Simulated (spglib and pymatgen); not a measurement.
## GdFe2SiC in Cmcm

Space group Cmcm (No. 63); a = 3.7725 Å, b = 10.3497 Å, c = 6.7453 Å, α = 90.00°, β = 90.00°, γ = 90.00°

| atom | site | symmetry | x | y | z |
|---|---|---|---|---|---|
| Gd | 4c | m2m | 0.0000 | 0.5472 | 0.2500 |
| Fe | 8f | m.. | 0.0000 | 0.1667 | 0.5638 |
| Si | 4c | m2m | 0.0000 | 0.2661 | 0.2500 |
| C | 4a | 2/m.. | 0.0000 | 0.0000 | 0.0000 |

### Question
Expand the sites to the full conventional cell.

### Answer
20 atoms, in fractional coordinates:

```json
[
 {"atom": "Gd", "x": "0.0000", "y": "0.4528", "z": "0.7500"},
 {"atom": "Gd", "x": "0.0000", "y": "0.5472", "z": "0.2500"},
 {"atom": "Gd", "x": "0.5000", "y": "0.0472", "z": "0.2500"},
 {"atom": "Gd", "x": "0.5000", "y": "0.9528", "z": "0.7500"},
 {"atom": "Fe", "x": "0.0000", "y": "0.1667", "z": "0.5638"},
 {"atom": "Fe", "x": "0.0000", "y": "0.1667", "z": "0.9362"},
 {"atom": "Fe", "x": "0.0000", "y": "0.8333", "z": "0.0638"},
 {"atom": "Fe", "x": "0.0000", "y": "0.8333", "z": "0.4362"},
 {"atom": "Fe", "x": "0.5000", "y": "0.3333", "z": "0.0638"},
 {"atom": "Fe", "x": "0.5000", "y": "0.3333", "z": "0.4362"},
 {"atom": "Fe", "x": "0.5000", "y": "0.6667", "z": "0.5638"},
 {"atom": "Fe", "x": "0.5000", "y": "0.6667", "z": "0.9362"},
 {"atom": "Si", "x": "0.0000", "y": "0.2661", "z": "0.2500"},
 {"atom": "Si", "x": "0.0000", "y": "0.7339", "z": "0.7500"},
 {"atom": "Si", "x": "0.5000", "y": "0.2339", "z": "0.7500"},
 {"atom": "Si", "x": "0.5000", "y": "0.7661", "z": "0.2500"},
 {"atom": "C", "x": "0.0000", "y": "0.0000", "z": "0.0000"},
 {"atom": "C", "x": "0.0000", "y": "0.0000", "z": "0.5000"},
 {"atom": "C", "x": "0.5000", "y": "0.5000", "z": "0.0000"},
 {"atom": "C", "x": "0.5000", "y": "0.5000", "z": "0.5000"}
]
```

Coordinates from mp-1205624 of the Materials Project (computed, not measured). (spglib and pymatgen; tolerance 0.01 Å.)
